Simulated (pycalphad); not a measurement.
## Phase fractions of Mg-0.58Al-2.81Li-1.46Cu (at.%)

Computed with pycalphad from the COST 507 light-alloy database (1999), at 1 atm. The database dates from 1999; later assessments differ in places, in temperatures and in the compounds included. The system is extrapolated from its subsystems; higher-order compounds may be missing. Amounts are mole fractions of atoms. Kinetics are ignored, which matters at the lower temperatures.

```
T (K)  liquid    hcp  LAVES_C15  CUMG2
-----  ------  -----  ---------  -----
925     1.000      -          -      -
900     0.925  0.075          -      -
875     0.350  0.650          -      -
850     0.209  0.791          -      -
825         …      …          -      -
800     0.117  0.883          -      -
775     0.045  0.939      0.016      -
750         -  0.969      0.027  0.004
725         -  0.969      0.027  0.004
700         -  0.968      0.027  0.005
675         -  0.968      0.027  0.005
650         -  0.968      0.028  0.005
625         -  0.968      0.028  0.005
600         -  0.967      0.028  0.005
575         -  0.967      0.028  0.005
550         -  0.967      0.028  0.005
525         -  0.967      0.028  0.006
500         -  0.967      0.028  0.006
475         -  0.966      0.027  0.006
450         -  0.966      0.027  0.006
425         -  0.966      0.027  0.007
400         -  0.966      0.027  0.007
375         -  0.966      0.027  0.008
350         -  0.965      0.027  0.008
```

Q: What belongs in the gaps?

A: 
- 825, liquid: 0.149
- 825, hcp: 0.851

Database names, with the compositions (at.%) that they take in these runs: LAVES_C15: Cu 45-47 Mg 33 Al 19-22; CUMG2: Mg 67 Cu 33.
